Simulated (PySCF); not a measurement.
Vertical excitations of a molecule C2H3BO3 from TDDFT-PBE/def2-SVPD (PySCF), as energy in eV (oscillator strength): 2.95 (0.000), 5.03 (0.003), 5.08 (0.007), 5.62 (0.000), 6.17 (0.031), 6.43 (0.013), 6.56 (0.018), 6.81 (0.031), 6.90 (0.000), 7.02 (0.001). Lowest triplet (TDA): 2.27 eV. Coordinates come from a PBE0-D3(BJ)/def2-SVP optimisation. One conformer was computed; it need not be the lowest.

Which structure fits?
A) O=C1OCB1O
B) O=C1COB1O
C) CB1OC(=O)O1
D) O=C1CB(O)O1

B, O=C1COB1O
